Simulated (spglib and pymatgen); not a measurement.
**TbAgSn₂ in P4/mmm**

Space group P4/mmm (No. 123); a = 4.628 Å, b = 4.628 Å, c = 4.388 Å, α = 90.00°, β = 90.00°, γ = 90.00°

| atom | site | symmetry | x | y | z |
|---|---|---|---|---|---|
| Tb | 1a | 4/mmm | 0.0000 | 0.0000 | 0.0000 |
| Ag | 1c | 4/mmm | 0.5000 | 0.5000 | 0.0000 |
| Sn | 2e | mmm. | 0.0000 | 0.5000 | 0.5000 |

Q: What layers does a cut along (110) meet, and what is the surface unit cell?

A: Surface mesh 4.388 Å × 6.545 Å, angle 90.0°, area 28.72 Å². The stacking repeats (up to a lateral shift) every 3.273 Å. Layers (atoms within 0.1 Å grouped), per mesh:

```
layer  height (Å)  atoms  gap to next (Å)
-----  ----------  -----  ---------------
1            0.00    Sn2             1.64
2            1.64  Tb Ag             1.64
```

The structure is the DFT-relaxed one (GGA, GGA+U or r2SCAN) of Materials Project entry mp-1217615. Worked out with spglib and pymatgen to 0.01 Å.
